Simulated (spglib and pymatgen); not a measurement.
Here is the system:

```
Ce2Sn3
1.0
    6.42733     0.00000     0.00000
   -1.48497     8.33202     0.00000
   -1.29487    -3.54632    10.48591
Ce Sn
8 12
Direct
  0.33470   0.03520   0.74450
  0.66530   0.96480   0.25550
  0.95550   0.25280   0.05240
  0.04450   0.74720   0.94760
  0.55790   0.43130   0.33540
  0.44210   0.56870   0.66460
  0.12740   0.75510   0.38360
  0.87260   0.24490   0.61640
  0.04740   0.35350   0.37690
  0.95260   0.64650   0.62310
  0.35550   0.16710   0.49710
  0.64450   0.83290   0.50290
  0.43560   0.16940   0.05020
  0.56440   0.83060   0.94980
  0.32370   0.60040   0.13860
  0.67630   0.39960   0.86140
  0.21950   0.40460   0.86330
  0.78050   0.59540   0.13670
  0.17380   0.03880   0.22210
  0.82620   0.96120   0.77790
```

Question: Reduce this cell to its standard setting and name the space group.

Answer: Triclinic, point group -1, Pearson symbol aP20; the primitive cell holds 20 atoms. Sites, in one of the equivalent choices of origin:

Space group P-1 (No. 2); a = 6.4273 Å, b = 8.4633 Å, c = 11.1448 Å, α = 107.03°, β = 96.67°, γ = 100.11°

| atom | site | symmetry | x | y | z |
|---|---|---|---|---|---|
| Ce | 2i | 1 | 0.3347 | 0.0352 | 0.7445 |
| Ce | 2i | 1 | 0.9555 | 0.2528 | 0.0524 |
| Ce | 2i | 1 | 0.5579 | 0.4313 | 0.3354 |
| Ce | 2i | 1 | 0.1274 | 0.7551 | 0.3836 |
| Sn | 2i | 1 | 0.0474 | 0.3535 | 0.3769 |
| Sn | 2i | 1 | 0.3555 | 0.1671 | 0.4971 |
| Sn | 2i | 1 | 0.4356 | 0.1694 | 0.0502 |
| Sn | 2i | 1 | 0.3237 | 0.6004 | 0.1386 |
| Sn | 2i | 1 | 0.2195 | 0.4046 | 0.8633 |
| Sn | 2i | 1 | 0.1738 | 0.0388 | 0.2221 |

Structure: Materials Project mp-1213936, relaxed with DFT. (spglib and pymatgen; tolerance 0.01 Å.)
